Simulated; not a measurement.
H2Al2F, SMILES `[F][Al-][AlH2]` (triplet; the order of the spin states depends on the level) (charge -1, multiplicity 3). This triplet lies 0.23 eV above the relaxed singlet at the level frozen-core CCSD(T)/aug-cc-pVTZ // PBE0-D3(BJ)/def2-TZVPD; other levels give the other order.

The numbers are results of CAM-B3LYP/aug-cc-pVTZ // PBE0-D3(BJ)/def2-TZVPD run with an electronic-structure code, not measurements.

Input for the program:
```yaml
crystal:
  periodic: [false, false, false]
  atoms:
    - { symbol: F, position_ang: [2.820879, 0.515102, -0.024159] }
    - { symbol: Al, position_ang: [1.572173, -0.63561, 0.1299] }
    - { symbol: Al, position_ang: [-0.881161, -0.048717, -0.009685] }
    - { symbol: H, position_ang: [-1.549079, 1.412436, -0.24703] }
    - { symbol: H, position_ang: [-1.962813, -1.243211, 0.150974] }
basis:
  gaussian: { orbitals: aug-cc-pVTZ }
hamiltonian:
  xc: cam_b3lyp
total_charge: -1
magnetization:
  spin_polarized: true
  initial_magnetization: 2
```

Output:

```
Functional definition: CAM-B3LYP
1044 factors; their error is unknown
396 factors; integrals over basis functions are off by at most 3.4e-5 eV
mean field evaluation 1: about -15943.6325 eV, gradient 2.0e1 eV
mean field evaluation 2: about -15943.9703 eV, gradient 2.7e1 eV
mean field evaluation 4: about -15946.0803 eV, gradient 1.0e0 eV
mean field evaluation 8: about -15946.0980 eV, gradient 5.3e-2 eV
mean field evaluation 16: about -15946.1216 eV, gradient 5.4e-4 eV
mean field -15946.12157681 eV, -586.0091592785 hartree, gradient 7.0e-5 eV, S^2 2.007871; 0 other end points of the search recorded, 0 dependent functions left out
reference -15946.12171391 eV, -586.0091643167 hartree; 20, 18 occupied and 172, 174 virtual orbitals, 1044 factors
Total energy: -15946.12171391 eV, -586.0091643167 hartree
```
